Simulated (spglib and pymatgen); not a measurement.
```yaml
crystal:
  lattice:
    - [9.96770, 0.00000, 0.00000]
    - [0.00000, 6.78739, 0.00000]
    - [-2.26791, 0.00000, 9.83058]
  atoms:
    - { symbol: Sn, position: [0.25191, 0.92409, 0.12886] }
    - { symbol: Sn, position: [0.74809, 0.07591, 0.87114] }
    - { symbol: Sn, position: [0.74809, 0.42409, 0.37114] }
    - { symbol: Sn, position: [0.25191, 0.57591, 0.62886] }
    - { symbol: Cl, position: [0.30855, 0.08375, 0.94833] }
    - { symbol: Cl, position: [0.69145, 0.91625, 0.05167] }
    - { symbol: Cl, position: [0.69145, 0.58375, 0.55167] }
    - { symbol: Cl, position: [0.30855, 0.41625, 0.44833] }
    - { symbol: Cl, position: [0.43787, 0.57281, 0.81120] }
    - { symbol: Cl, position: [0.56213, 0.42719, 0.18880] }
    - { symbol: Cl, position: [0.56213, 0.07281, 0.68880] }
    - { symbol: Cl, position: [0.43787, 0.92719, 0.31120] }
    - { symbol: Cl, position: [0.18940, 0.89517, 0.56954] }
    - { symbol: Cl, position: [0.81060, 0.10483, 0.43046] }
    - { symbol: Cl, position: [0.81060, 0.39517, 0.93046] }
    - { symbol: Cl, position: [0.18940, 0.60483, 0.06954] }
    - { symbol: Cl, position: [0.07110, 0.41561, 0.68909] }
    - { symbol: Cl, position: [0.92890, 0.58439, 0.31091] }
    - { symbol: Cl, position: [0.92890, 0.91561, 0.81091] }
    - { symbol: Cl, position: [0.07110, 0.08439, 0.18909] }
```

Compute the reciprocal basis b1, b2, b3 (a_i·b_j = 2π δ_ij).

rows in 1/Å:
```
0.6304  0.0000  0.1454
0.0000  0.9257  0.0000
0.0000  0.0000  0.6391
```

Zone volume 0.3730 Å⁻³.

Reduce the Γ-centred 4×6×4 Monkhorst–Pack mesh by symmetry and time reversal: how many points are left?

40 of 96.

Structure: Materials Project mp-29866, relaxed with DFT. Analysis: spglib and pymatgen, 0.01 Å.
